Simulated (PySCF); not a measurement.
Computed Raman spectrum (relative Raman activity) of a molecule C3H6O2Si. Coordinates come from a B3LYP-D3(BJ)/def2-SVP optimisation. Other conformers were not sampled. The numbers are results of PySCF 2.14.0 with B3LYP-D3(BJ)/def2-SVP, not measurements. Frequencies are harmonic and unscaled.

Lines under 2 % of the strongest are left out, and lines within 2 cm⁻¹ are merged.

```
ν (cm⁻¹)  relative intensity
--------  ------------------
319                      3.5
373                      5.0
539                      6.1
607                      2.7
651                      5.1
771                      3.5
827                      5.9
928                      2.1
984                      4.7
1258                     2.7
1453                     6.3
1466                     5.9
1885                      13
2221                     100
2229                      48
3014                      54
3036                      60
3125                      26
3134                      38
```

Q: Which structure fits?
A. C[C@H]1O[SiH2]C1=O
B. C=C1CO[Si@H]1O
C. O=C[C@H]1C[SiH2]O1
D. CC1=C[Si@H](O)O1

A: A, C[C@H]1O[SiH2]C1=O
